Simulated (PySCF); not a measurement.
SnH2FCl, SMILES [F][SnH2][Cl].

Coordinates come from a r2SCAN-D4/def2-TZVP optimisation. The def2 effective core potentials stand for the cores of Sn; spin–orbit coupling is left out.

Computed with IEF-PCM-M06-2X/def2-SVP in PySCF 2.14.0.

The values are the electrostatic part of the solvation free energy, E(continuum) − E(gas) at the gas-phase geometry, in a cavity of scaled van der Waals radii (PySCF's table); cavitation and dispersion terms are not included. A continuum can't describe solvent molecules that bind to the metal. In vacuum the orbital gap is 10.46 eV. The dipole moment in vacuum is 3.21 D.

Problem. Estimate the values in water (ε = 78.36), chlorobenzene (ε = 5.70), acetone (ε = 20.49). (Estimate from the structure and the level; the computed values follow.)

Solution. 
```tsv
solvent	ε	ΔG(elec) (kcal/mol)	dipole (D)	gap (eV)
water	78.36	-5.7	3.99	10.68
chlorobenzene	5.70	-4.4	3.80	10.64
acetone	20.49	-5.4	3.94	10.67
```
